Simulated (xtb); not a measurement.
Mg4, SMILES [Mg]12[Mg]3[Mg]1[Mg]23 (connectivity only; charge and spin as stated), neutral, multiplicity 1. All values are semi-empirical tight-binding results from xtb (GFN2-xTB unless named), good for trends rather than for accurate numbers. Geometry optimised at GFN2-xTB.

Optimised geometry:

```xyz
4

Mg     1.1140     1.1140     1.1140
Mg    -1.1140     1.1140    -1.1140
Mg    -1.1140    -1.1140     1.1140
Mg     1.1140    -1.1140    -1.1140
```
Charge 0, spin multiplicity 1.

For metal compounds this method's bond lengths and energies can be far off.

```yaml
point_group_as_xtb_finds_it: Td
orbital_gap: 4.70 eV
zero_point_energy: 1.4 kcal/mol
G − E(el) at 298.15 K (modified RRHO): -17.1 kcal/mol
```

Task: Give the atomic charges and the Wiberg bond orders between heavy atoms. (The exact figures need the calculation; the answer reports its results.)

Result: charges (e) Mg1 0.00, Mg2 0.00, Mg3 0.00, Mg4 0.00. Bond orders Mg1–Mg2 0.41, Mg1–Mg3 0.41, Mg2–Mg3 0.41, Mg1–Mg4 0.41, Mg2–Mg4 0.41, Mg3–Mg4 0.41.
